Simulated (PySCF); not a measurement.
C₃H₈ClFSi, SMILES C[Si@H](F)CCCl.

Geometry: ωB97X-D3(BJ)/def2-SVP. The structure was generated by enumeration; whether it is a known compound was not checked. Other conformers were not sampled.

Level of theory: PBE/def2-TZVP in PySCF.

Isolated molecule, no solvent.

| Item | Value |
|---|---|
| total energy | -968.26200 hartree |
| highest occupied level | -6.92 eV |
| lowest empty level | -0.34 eV |
| orbital gap | 6.58 eV |
| dipole moment | 3.41 D |
| quadrupole, principal values (traceless, Buckingham form, about the centre of nuclear charge) | -1.71, -0.71, 2.42 D·Å |
| mean static polarisability | 74.7 bohr³ (11.07 Å³) |
| polarisability, principal values | 63.1, 72.2, 88.9 bohr³ |
